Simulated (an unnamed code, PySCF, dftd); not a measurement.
System: C₂H₅S, charge 0, doublet. C2H5S (SMILES C(S)[CH2], doublet).
B3LYP-D3(BJ)/def2-TZVP minimum from the unnamed code:
```xyz
8

C      1.5958     0.6074    -0.0030
C      0.1494     0.8660     0.0027
S     -0.7734    -0.7671    -0.0002
H     -2.0115    -0.2398     0.0057
H     -0.1607     1.4049     0.8964
H     -0.1666     1.4113    -0.8851
H      2.1242     0.4253     0.9220
H      2.1181     0.4320    -0.9328
```
Charge 0, spin multiplicity 2.

Quantity: enthalpy of formation at 298 K (by atomisation, with ideal-gas terms from PySCF's Hessian at B3LYP-D3(BJ)/def2-TZVP and the atoms' measured values of the G2/97 table; no spin-orbit terms), in kcal/mol. Radicals and triplets start from unrestricted determinants; spin-orbit coupling is neglected. Correlated methods leave the cores frozen. Rows without X2C or -DK are non-relativistic. CBS(X,Y): correlation extrapolated as X^-3, Hartree-Fock from the larger set. A bracket is a step between two methods taken in the basis named. The functionals are non-relativistic, so their misses hold any scalar relativity. Double hybrids freeze cores in their MP2 part. '+ core + X2C': CCSD(T) terms for core correlation (cc-pwCVTZ, 1s frozen past Ne) and scalar relativity (cc-pVTZ-DK). Where a partner has so few electrons that a lower coupled-cluster level is exact, that level stands in.

| level | program | enthalpy of formation at 298 K (kcal/mol) | difference against the last row |
|---|---|---|---|
| PBE/def2-TZVPD | unnamed code | 26.4 | -10.1 |
| r2SCAN-D4/def2-TZVPD | unnamed code + dftd4 | 32.4 | -4.1 |
| B3LYP/def2-TZVPD | unnamed code | 41.2 | 4.7 |
| CAM-B3LYP-D4/def2-TZVPD | unnamed code + dftd4 | 35.8 | -0.7 |
| CAM-B3LYP/def2-TZVPD | unnamed code | 38.2 | 1.7 |
| B2GP-PLYP-D4/def2-TZVPD | unnamed code + dftd4 | 48.0 | 11.5 |
| CCSD/aug-cc-pV(D+d)Z | unnamed code | 87.7 | 51.2 |
| CCSD/cc-pV(T+d)Z | unnamed code | 63.7 | 27.2 |
| CCSD/CBS(cc-pV(T+d)Z,cc-pV(Q+d)Z) | unnamed code | 48.3 | 11.8 |
| CCSD(T)/cc-pV(T+d)Z | unnamed code | 55.3 | 18.8 |
| CCSD(T)/CBS(cc-pV(T+d)Z,cc-pV(Q+d)Z) + core + X2C | unnamed code | 37.0 | 0.5 |
| CCSDT(Q)/cc-pV(D+d)Z | unnamed code | 87.9 | 51.4 |
| CCSD(T)/CBS(cc-pV(T+d)Z,cc-pV(Q+d)Z) + [CCSDT(Q) - CCSD(T)]/cc-pV(D+d)Z + core + X2C | unnamed code | 36.5 | 0.0 |
